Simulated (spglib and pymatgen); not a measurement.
An unreduced description of a crystal follows.

```cif
data_B16Ho4Os4
_chemical_formula_sum 'B16 Ho4 Os4'
_space_group_name_H-M_alt 'P 1'
_space_group_IT_number 1
_cell_length_a 13.46127
_cell_length_b 12.06876
_cell_length_c 3.56447
_cell_angle_alpha 107.178
_cell_angle_beta 105.355
_cell_angle_gamma 26.291
loop_
_space_group_symop_operation_xyz
  'x, y, z'
loop_
_atom_site_label
_atom_site_type_symbol
_atom_site_fract_x
_atom_site_fract_y
_atom_site_fract_z
_atom_site_occupancy
B1 B 0.54876 0.45297 0.64531 1
B2 B 0.21004 0.01314 0.86676 1
B3 B 0.28502 0.09410 0.02270 1
B4 B 0.46127 0.68512 0.78997 1
B5 B 0.78502 0.72222 0.15082 1
B6 B 0.43810 0.28508 0.36676 1
B7 B 0.18687 0.45952 0.28997 1
B8 B 0.96127 0.77870 0.38355 1
B9 B 0.86312 0.14412 0.65082 1
B10 B 0.71004 0.95314 0.30676 1
B11 B 0.09938 0.40235 0.14531 1
B12 B 0.36312 0.51600 0.52270 1
B13 B 0.04876 0.83587 0.52821 1
B14 B 0.93810 0.22508 0.80676 1
B15 B 0.68687 0.55310 0.88355 1
B16 B 0.59938 0.78525 0.02821 1
Ho1 Ho 0.44596 0.09696 0.68650 1
Ho2 Ho 0.70218 0.14126 0.98702 1
Ho3 Ho 0.20218 0.84074 0.18650 1
Ho4 Ho 0.94596 0.39748 0.48702 1
Os1 Os 0.71541 0.38426 0.24325 1
Os2 Os 0.43273 0.85396 0.43027 1
Os3 Os 0.21541 0.57128 0.93027 1
Os4 Os 0.93273 0.66694 0.74325 1
```

Q: Reduce this cell to its standard setting and name the space group.

A: Orthorhombic, point group mmm, Pearson symbol oP24; the primitive cell holds 24 atoms. Sites, in one of the equivalent choices of origin:

Space group Pbam (No. 55); a = 5.9625 Å, b = 11.5304 Å, c = 3.5645 Å, α = β = γ = 90.00°

```csv
atom,site,symmetry,x,y,z
Ho,4g,..m,0.1281,0.1503,0.0000
B,4h,..m,0.2891,0.3141,0.5000
B,4h,..m,0.3640,0.4700,0.5000
B,4h,..m,0.3872,0.0468,0.5000
B,4h,..m,0.4747,0.1915,0.5000
Os,4g,..m,0.1413,0.4065,0.0000
```

Structure: Materials Project mp-1190601, relaxed with DFT. (spglib and pymatgen; tolerance 0.01 Å.)
